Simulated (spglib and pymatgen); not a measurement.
A powder of LaPIr is tetragonal.

Simulated powder pattern, Cu Kα, λ = 1.54184 Å (kinematic, ideal powder, no thermal factors, no anomalous dispersion; the 18 strongest lines at most, above 1 %, up to 2θ = 90°):

```json
[
 {"2θ (°)": "22.25", "I/Imax (%)": "18"},
 {"2θ (°)": "24.90", "I/Imax (%)": "9.7"},
 {"2θ (°)": "28.47", "I/Imax (%)": "45"},
 {"2θ (°)": "32.92", "I/Imax (%)": "100"},
 {"2θ (°)": "38.18", "I/Imax (%)": "51"},
 {"2θ (°)": "43.50", "I/Imax (%)": "38"},
 {"2θ (°)": "49.39", "I/Imax (%)": "4.7"},
 {"2θ (°)": "49.71", "I/Imax (%)": "22"},
 {"2θ (°)": "50.77", "I/Imax (%)": "6.2"},
 {"2θ (°)": "52.81", "I/Imax (%)": "17"},
 {"2θ (°)": "59.23", "I/Imax (%)": "28"},
 {"2θ (°)": "63.20", "I/Imax (%)": "13"},
 {"2θ (°)": "68.15", "I/Imax (%)": "17"},
 {"2θ (°)": "69.29", "I/Imax (%)": "5.0"},
 {"2θ (°)": "73.12", "I/Imax (%)": "21"},
 {"2θ (°)": "73.63", "I/Imax (%)": "12"},
 {"2θ (°)": "76.29", "I/Imax (%)": "6.9"},
 {"2θ (°)": "84.40", "I/Imax (%)": "5.0"}
]
```

Q: What lattice and cell parameters give these lines?

A: Centring I, a = b = 4.1612 Å, c = 14.3041 Å, α = β = γ = 90.00°. Lines: 22.25° (101), 24.90° (004), 28.47° (103), 32.92° (112), 38.18° (105), 43.50° (200), 49.39° (211), 49.71° (107), 50.77° (204), 52.81° (213), 59.23° (215), 63.20° (220), 68.15° (217), 69.29° (208), 73.12° (312), 73.63° (1 1 10), 76.29° (305), 84.40° (307). The structure behind the pattern has space group I4₁md (No. 109); the lines alone need not fix it.

Coordinates from mp-12919 of the Materials Project (computed, not measured). (spglib and pymatgen; tolerance 0.01 Å.)
